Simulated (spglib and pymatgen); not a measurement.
Simulated powder pattern, Fe Kα, λ = 1.93735 Å (kinematic, ideal powder, no thermal factors, no anomalous dispersion; the 14 strongest lines at most, above 1 %, up to 2θ = 90°):

```
2θ (°)  I/Imax (%)
------  ----------
43.63           17
45.58           21
48.85           17
52.12           92
53.17           17
53.70           93
54.11           31
55.18           85
55.74           98
56.13           18
56.40           21
56.45           97
56.49          100
61.18           26
```

Problem. Pick the candidate that matches the pattern.
A) Zr3N4, I-43d (No. 220), a = b = c = 6.7752 Å, α = β = γ = 90.00°
B) Zr5Ga4, P6₃/mcm (No. 193), a = b = 8.3759 Å, c = 5.7552 Å, α = β = 90.00°, γ = 120.00°
C) Zr8Ni21, P-1 (No. 2), a = 6.4512 Å, b = 8.0820 Å, c = 8.5668 Å, α = 75.35°, β = 68.03°, γ = 75.33°
D) ZrBr2, R-3, hexagonal axes (No. 148), a = b = 13.6628 Å, c = 9.4990 Å, α = β = 90.00°, γ = 120.00°

Solution. C, Zr8Ni21, P-1 (No. 2), a = 6.4512 Å, b = 8.0820 Å, c = 8.5668 Å, α = 75.35°, β = 68.03°, γ = 75.33°

Other candidates: Zr5Ga4, DFT-relaxed, Materials Project mp-1188336; ZrBr2, DFT-relaxed, Materials Project mp-28495; Zr3N4, DFT-relaxed, Materials Project mp-11661.

Coordinates from mp-30260 of the Materials Project (computed, not measured). By spglib and pymatgen, symprec 0.01 Å.
